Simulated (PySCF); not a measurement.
Gas-phase reaction: SnH2 + 2 HF ⇌ SnH4 + F2

Method: PySCF energies (xtb for GFN2) plus ideal-gas RRHO corrections (1 bar). † marks an energy on the PBE0/def2-TZVP geometry and frequencies; other levels use their own. MP2 and CCSD(T) freeze the core. All species are closed-shell singlets. Sn: scalar-relativistic def2 core potential, no spin-orbit coupling. SnH2: computed as isolated molecules; such fragments, hydroxides, amides, oligomers or adducts are transient or little studied in the gas. MP2 isn't extrapolated to the basis-set limit; its ΔH°(298 K) is 440.2 kJ in def2-SVP and 483.3 kJ in def2-TZVPP. CCSD(T) isn't extrapolated to the basis-set limit; its ΔH°(298 K) is 419.7 kJ in def2-SVP and 448.0 kJ in def2-TZVPP. The harmonic model lacks anharmonicity and excited electronic states, which grow with temperature; levels with a mode under 35 cm⁻¹ are left out.

ΔH° and ΔS° at 298 K: CCSD(T)/def2-SVP† 420 kJ, -146 J/K; CCSD(T)/def2-TZVPP† 448 kJ, -146 J/K; GFN2-xTB 363 kJ, -147 J/K; MP2/def2-SVP† 440 kJ, -146 J/K.

Problem. With the heat capacities included, give log10 K (1 bar) at 600, 1000, 1400, 1600, 1800 K from CCSD(T)/def2-SVP†, CCSD(T)/def2-TZVPP†, GFN2-xTB, MP2/def2-SVP†.

Solution. 
```
T (K)  CCSD(T)/def2-SVP†  CCSD(T)/def2-TZVPP†  GFN2-xTB  MP2/def2-SVP†
-----  -----------------  -------------------  --------  -------------
600                -44.3                -46.7     -39.3          -46.0
1000               -29.6                -31.1     -26.7          -30.7
1400               -23.3                -24.3     -21.2          -24.1
1600               -21.3                -22.2     -19.4          -21.9
1800               -19.7                -20.5     -18.1          -20.3
```
